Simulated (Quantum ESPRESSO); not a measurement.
**A self-consistent single point of Sn₂Ir (P1, 3 atoms in the cell) with Quantum ESPRESSO**

Method: PBEsol, SSSP 1.1.2 efficiency (PBE) pseudopotentials (plane waves; Quantum ESPRESSO).

This input was run:

```fortran
&CONTROL
 calculation = 'scf',
 prefix = 'pwscf',
 outdir = './tmp/',
 pseudo_dir = './',
 tprnfor = .true.,
 tstress = .true.,
/
&SYSTEM
 ibrav = 0,
 celldm(1) = 8.469077441,
 nat = 3,
 ntyp = 2,
 ecutwfc = 40,
 ecutrho = 320,
 occupations = 'smearing',
 smearing = 'marzari-vanderbilt',
 degauss = 0.0073499,
 input_dft = 'pbesol',
/
&ELECTRONS
 conv_thr = 1.0e-11,
/
ATOMIC_SPECIES
Ir   192.2170  Ir_pbe_v1.2.uspp.F.UPF
Sn   118.7100  Sn_pbe_v1.uspp.F.UPF
ATOMIC_POSITIONS {angstrom}
Ir   -0.017096755   -0.039007221    0.030257612
Sn    1.559281098    1.626742770    1.585450700
Sn    4.795818826    4.750264451    4.722294857
K_POINTS {automatic}
7 7 7  0 0 0
CELL_PARAMETERS {alat}
   0.000000000     0.707106781     0.707106781
   0.707106781     0.000000000     0.707106781
   0.707106781     0.707106781     0.000000000
```

Output, abridged:

```
     G-vector sticks info
     --------------------
     sticks:   dense  smooth     PW     G-vecs:    dense   smooth      PW
     Sum        1573     793    241                41391    14649    2445

     bravais-lattice index     =            0
     lattice parameter (alat)  =       8.4691  a.u.
     unit-cell volume          =     429.5298 (a.u.)^3
     number of atoms/cell      =            3
     number of atomic types    =            2
     number of electrons       =        43.00
     number of Kohn-Sham states=           26
     kinetic-energy cutoff     =      40.0000  Ry
     charge density cutoff     =     320.0000  Ry
     scf convergence threshold =      1.0E-11
     mixing beta               =       0.7000
     number of iterations used =            8  plain     mixing
     Exchange-correlation= PBESOL
                           (   1   4  10   8   0   0   0)

     crystal axes: (cart. coord. in units of alat)
               a(1) = (   0.000000   0.707107   0.707107 )
               a(2) = (   0.707107   0.000000   0.707107 )
               a(3) = (   0.707107   0.707107   0.000000 )

     reciprocal axes: (cart. coord. in units 2 pi/alat)
               b(1) = ( -0.707107  0.707107  0.707107 )
               b(2) = (  0.707107 -0.707107  0.707107 )
               b(3) = (  0.707107  0.707107 -0.707107 )

     ./Ir_pbe_v1.2.uspp.F.UPF
     Pseudo is Ultrasoft + core correction, Zval = 15.0
     Using radial grid of  983 points,  7 beta functions with:
     Q(r) pseudized with  8 coefficients,  rinner =    1.400   1.400   1.400
                                                       1.400   1.400

     ./Sn_pbe_v1.uspp.F.UPF
     Pseudo is Ultrasoft + core correction, Zval = 14.0
     Using radial grid of  891 points,  6 beta functions with:
     Q(r) pseudized with  6 coefficients,  rinner =    1.200   1.200   1.200
                                                       1.200   1.200

     atomic species   valence    mass     pseudopotential
     Ir               15.00   192.21700     Ir( 1.00)
     Sn               14.00   118.71000     Sn( 1.00)

     No symmetry found

   Cartesian axes

     site n.     atom                  positions (alat units)
         1        Ir     tau(   1) = (  -0.0038148  -0.0087038   0.0067515  )
         2        Sn     tau(   2) = (   0.3479262   0.3629791   0.3537655  )
         3        Sn     tau(   3) = (   1.0701029   1.0599382   1.0536973  )

     number of k points=   172  Marzari-Vanderbilt smearing, width (Ry)=  0.0073

     Number of k-points >= 100: set verbosity='high' to print them.

     Dense  grid:    41391 G-vectors     FFT dimensions: (  50,  50,  50)

     Smooth grid:    14649 G-vectors     FFT dimensions: (  36,  36,  36)

     Initial potential from superposition of free atoms

     starting charge      40.4999, renormalised to      43.0000

     negative rho (up, down):  3.858E-01 0.000E+00

     Self-consistent Calculation

     iteration #  1     ecut=    40.00 Ry     beta= 0.70
     Davidson diagonalization with overlap
     ethr =  1.00E-02,  avg # of iterations =  3.6

     negative rho (up, down):  2.819E-01 0.000E+00

     total energy              =    -505.05671201 Ry
     estimated scf accuracy    <       4.42952773 Ry

     iteration #  2     ecut=    40.00 Ry     beta= 0.70
     Davidson diagonalization with overlap
     ethr =  1.00E-02,  avg # of iterations =  3.0

     negative rho (up, down):  3.282E-01 0.000E+00

     total energy              =    -506.04044571 Ry
     estimated scf accuracy    <       6.58367022 Ry

     iteration #  3     ecut=    40.00 Ry     beta= 0.70
     Davidson diagonalization with overlap
     ethr =  1.00E-02,  avg # of iterations =  2.0

     negative rho (up, down):  3.229E-01 0.000E+00

     total energy              =    -507.14859766 Ry
     estimated scf accuracy    <       0.07082413 Ry

   [... 6 blocks of this kind left out ...]

     iteration # 10     ecut=    40.00 Ry     beta= 0.70
     Davidson diagonalization with overlap
     ethr =  1.72E-12,  avg # of iterations =  3.5

     negative rho (up, down):  3.223E-01 0.000E+00

     total energy              =    -507.16705349 Ry
     estimated scf accuracy    <          8.3E-10 Ry

     iteration # 11     ecut=    40.00 Ry     beta= 0.70
     Davidson diagonalization with overlap
     ethr =  1.72E-12,  avg # of iterations =  2.0

     negative rho (up, down):  3.223E-01 0.000E+00

     End of self-consistent calculation

     Number of k-points >= 100: set verbosity='high' to print the bands.

     the Fermi energy is    14.4988 ev

!    total energy              =    -507.16705349 Ry
     estimated scf accuracy    <          5.2E-12 Ry
     smearing contrib. (-TS)   =      -0.00001890 Ry
     internal energy E=F+TS    =    -507.16703459 Ry

     The total energy is F=E-TS. E is the sum of the following terms:
     one-electron contribution =    -136.83712067 Ry
     hartree contribution      =     102.23552621 Ry
     xc contribution           =    -144.63089226 Ry
     ewald contribution        =    -327.93454787 Ry

     convergence has been achieved in  11 iterations

     negative rho (up, down):  3.223E-01 0.000E+00

     Forces acting on atoms (cartesian axes, Ry/au):

     atom    1 type  1   force =     0.00883770    0.01705930   -0.01355161
     atom    2 type  2   force =     0.00888738   -0.01951848    0.00015830
     atom    3 type  2   force =    -0.01772509    0.00245918    0.01339331

     Total force =     0.038889     Total SCF correction =     0.000010

     negative rho (up, down):  3.223E-01 0.000E+00
          total   stress  (Ry/bohr**3)                   (kbar)     P=        6.31
   0.00005441  -0.00003185  -0.00006556            8.00       -4.69       -9.64
  -0.00003185   0.00003807   0.00006178           -4.69        5.60        9.09
  -0.00006556   0.00006178   0.00003629           -9.64        9.09        5.34

   JOB DONE.
```

The run converged in 11 iterations.

The starting cell comes from a database of published, mostly measured structures (it also holds non-ambient and calculated ones), without a prior relaxation at this level. Its atoms were displaced at random from the sites of space group no. 225. Spin polarisation is off.

Cost on one core of a shared machine: roughly 3 min.
